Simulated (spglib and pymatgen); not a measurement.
Simulated powder pattern, Cu Kα1, λ = 1.54056 Å (kinematic, ideal powder, no thermal factors, no anomalous dispersion; the 14 strongest lines at most, above 1 %, up to 2θ = 90°):

```csv
2θ (°),I/Imax (%)
14.33,26
16.27,18
18.27,36
24.76,24
30.79,100
37.04,18
40.03,81
46.49,15
47.89,45
52.41,22
58.02,10
64.13,15
80.06,11
83.87,13
```

Question: To which candidate does the pattern belong?
A. Na6MnCl8, Fm-3m (No. 225), a = b = c = 11.1248 Å, α = β = γ = 90.00°
B. NaMnAs, P4/nmm, origin choice 1 (No. 129), a = b = 4.1328 Å, c = 7.0021 Å, α = β = γ = 90.00°
C. Na6MgCl8, Fm-3m (No. 225), a = b = c = 11.1331 Å, α = β = γ = 90.00°
D. NaMnCl3, R-3, hexagonal axes (No. 148), a = b = 6.5747 Å, c = 18.5240 Å, α = β = 90.00°, γ = 120.00°

Answer: D, NaMnCl3, R-3, hexagonal axes (No. 148), a = b = 6.5747 Å, c = 18.5240 Å, α = β = 90.00°, γ = 120.00°

Other candidates: Na6MnCl8, DFT-relaxed, Materials Project mp-27125; NaMnAs, DFT-relaxed, Materials Project mp-20612; Na6MgCl8, DFT-relaxed, Materials Project mp-1210184.

Structure: Materials Project mp-27176, relaxed with DFT. (spglib and pymatgen; tolerance 0.01 Å.)
